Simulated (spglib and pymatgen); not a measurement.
```cif
data_Dy20Ga12
_chemical_formula_sum 'Dy20 Ga12'
_space_group_name_H-M_alt 'I4/mcm'
_space_group_IT_number 140
_space_group_name_Hall '-I 4 2c'
_cell_length_a 7.60658
_cell_length_b 7.60658
_cell_length_c 14.06095
_cell_angle_alpha 90.000
_cell_angle_beta 90.000
_cell_angle_gamma 90.000
loop_
_atom_site_label
_atom_site_type_symbol
_atom_site_symmetry_multiplicity
_atom_site_Wyckoff_symbol
_atom_site_fract_x
_atom_site_fract_y
_atom_site_fract_z
_atom_site_occupancy
Dy1 Dy 4 c 0.00000 0.00000 0.00000 1
Dy2 Dy 16 l 0.16995 0.33005 0.14734 1
Ga1 Ga 4 a 0.00000 0.00000 0.25000 1
Ga2 Ga 8 h 0.37875 0.12125 0.00000 1
```

Q: What layers does a cut along (110) meet, and what is the surface unit cell?

A: Surface mesh 8.852 Å × 8.852 Å, angle 105.2°, area 75.63 Å². The stacking repeats (up to a lateral shift) every 5.379 Å. Layers (atoms within 0.1 Å grouped), per mesh:

```csv
layer,height (Å),atoms,gap to next (Å)
1,0.00,Dy4 Ga2,1.30
2,1.30,Ga,0.52
3,1.83,Dy2,0.86
4,2.69,Dy2 Ga2,0.86
5,3.55,Dy2,0.52
6,4.07,Ga,1.30
```

Coordinates from mp-542342 of the Materials Project (computed, not measured). Analysis: spglib and pymatgen, 0.01 Å.
